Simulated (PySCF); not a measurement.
Gas-phase reaction: Ga2H6 + 3 NH2 → 2 GaH3.NH3 + N

Energies from PySCF, thermal terms from the rigid-rotor harmonic-oscillator model, ideal gas at 1 bar. † marks an energy on the PBE0/def2-TZVP geometry and frequencies; other levels use their own. MP2 and CCSD(T) freeze the core. 6-31G* has spherical d functions here. Open shells (unrestricted): NH2 (multiplicity 2), N (multiplicity 4); the rest are closed-shell singlets. B3LYP is the form with VWN-RPA correlation. Ga: all electrons, no relativistic terms. Adducts (GaH3.NH3) have no counterpoise correction, and HF, PBE, BLYP, B3LYP and PBE0 lack dispersion. Ga2H6, GaH3.NH3: computed as isolated molecules; such fragments, hydroxides, amides, oligomers or adducts are transient or little studied in the gas. MP2 isn't extrapolated to the basis-set limit; its ΔH°(298 K) is -336.6 kJ in def2-SVP and -285.1 kJ in def2-TZVPP. CCSD(T) isn't extrapolated to the basis-set limit; its ΔH°(298 K) is -305.3 kJ in def2-SVP and -254.2 kJ in def2-TZVPP. The harmonic model lacks anharmonicity and excited electronic states, which grow with temperature; levels with a mode under 35 cm⁻¹ are left out. Soft modes under 120 cm⁻¹ make the harmonic entropy rough for GaH3.NH3.

ΔH° and ΔS° at 298 K: B3LYP/def2-TZVP† -200 kJ, -160 J/K; CCSD(T)/def2-SVP† -305 kJ, -160 J/K; HF/6-31G* -300 kJ, -159 J/K; MP2/def2-TZVPP† -285 kJ, -160 J/K.

Question: With the heat capacities included, give log10 K (1 bar) at 500, 1600, 1800, 2000, 2500 K from B3LYP/def2-TZVP†, CCSD(T)/def2-SVP†, HF/6-31G*, MP2/def2-TZVPP†.

Answer: 
```
T (K)  B3LYP/def2-TZVP†  CCSD(T)/def2-SVP†  HF/6-31G*  MP2/def2-TZVPP†
-----  ----------------  -----------------  ---------  ---------------
500                12.6               23.5       23.0             21.4
1600               -1.5                2.0        1.8              1.3
1800               -2.1                0.9        0.7              0.4
2000               -2.6                0.1       -0.1             -0.4
2500               -3.5               -1.3       -1.4             -1.7
```
